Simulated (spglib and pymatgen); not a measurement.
Space group Fd-3m, origin choice 1 (No. 227); a = 10.090 Å, b = 10.090 Å, c = 10.090 Å, α = 90.00°, β = 90.00°, γ = 90.00°

| atom | site | symmetry | x | y | z |
|---|---|---|---|---|---|
| Lu | 16d | .-3m | 0.6250 | 0.6250 | 0.6250 |
| Ru | 16c | .-3m | 0.1250 | 0.1250 | 0.1250 |
| O | 48f | 2.mm | 0.0000 | 0.0000 | 0.2137 |
| O | 8b | -43m | 0.5000 | 0.5000 | 0.5000 |

Q: Compute the powder pattern for Fe Kα radiation (λ = 1.93735 Å).

A: Simulated powder pattern, Fe Kα, λ = 1.93735 Å (kinematic, ideal powder, no thermal factors, no anomalous dispersion; the 30 strongest lines at most, above 1 %, up to 2θ = 90°):

| 2θ (°) | d (Å) | I/Imax (%) | hkl |
|---|---|---|---|
| 19.14 | 5.825 | 6.9 | (111) |
| 37.13 | 3.042 | 3.2 | (311) |
| 38.85 | 2.913 | 100 | (222) |
| 45.16 | 2.523 | 33 | (400) |
| 49.48 | 2.315 | 5.9 | (331) |
| 59.85 | 1.942 | 2.7 | (511)+(333) |
| 65.79 | 1.784 | 45 | (440) |
| 69.22 | 1.706 | 2.4 | (531) |
| 79.11 | 1.521 | 42 | (622) |
| 83.38 | 1.456 | 10 | (444) |
| 86.57 | 1.413 | 1.4 | (711)+(551) |

Structure: Materials Project mp-557903, relaxed with DFT. (spglib and pymatgen; tolerance 0.01 Å.)
